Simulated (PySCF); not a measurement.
Gas-phase reaction: 3 vinylsilane + SiH₃Cl → (CH₃)₃SiCl + 3 CH₃SiH

Computed with PySCF and rigid-rotor harmonic-oscillator thermochemistry at 1 bar. † marks an energy on the PBE0/def2-TZVP geometry and frequencies. MP2 and CCSD(T) freeze the core. All species are closed-shell singlets. CH₃SiH: computed as isolated molecules; such fragments, hydroxides, amides, oligomers or adducts are transient or little studied in the gas. MP2 isn't extrapolated to the basis-set limit. CCSD(T) isn't extrapolated to the basis-set limit.

ωB97M-V/def2-TZVP† gives ΔH°(298 K) = 113 kJ.

Q: What do CCSD(T)/def2-SVP†, r2SCAN/def2-TZVP†, MP2/def2-TZVPP† give?

A: CCSD(T)/def2-SVP†: 154 kJ; r2SCAN/def2-TZVP†: 158 kJ; MP2/def2-TZVPP†: 151 kJ. For scale, ΔH°(298 K) is 113 kJ at this level, 149 kJ at ωB97X-V/def2-TZVP†, and runs from 104 to 327 kJ over the 18 levels computed.
